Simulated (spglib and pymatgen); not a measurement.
## ErAlSi in Cmcm

Space group Cmcm (No. 63); a = 3.9564 Å, b = 10.1867 Å, c = 5.6439 Å, α = β = γ = 90.00°

```
atom  site  symmetry       x       y       z
----  ----  --------  ------  ------  ------
Er      4c       m2m  0.0000  0.6953  0.2500
Al      4a     2/m..  0.0000  0.0000  0.0000
Si      4c       m2m  0.0000  0.4004  0.2500
```

Problem. Do the factor-group analysis of the Γ-point phonons.

Solution. Point group mmm, 6 atoms in the primitive cell, 18 modes. Γ = 2Ag + 2B1g + 2B3g + Au + 4B1u + 4B2u + 3B3u. Acoustic: B1u + B2u + B3u. IR active: 3B1u + 3B2u + 2B3u. Raman active: 2Ag + 2B1g + 2B3g. Silent: Au. (Labels as in phonopy's character tables, standard setting.)

Structure: Materials Project mp-1206326, relaxed with DFT. Worked out with spglib and pymatgen to 0.01 Å.
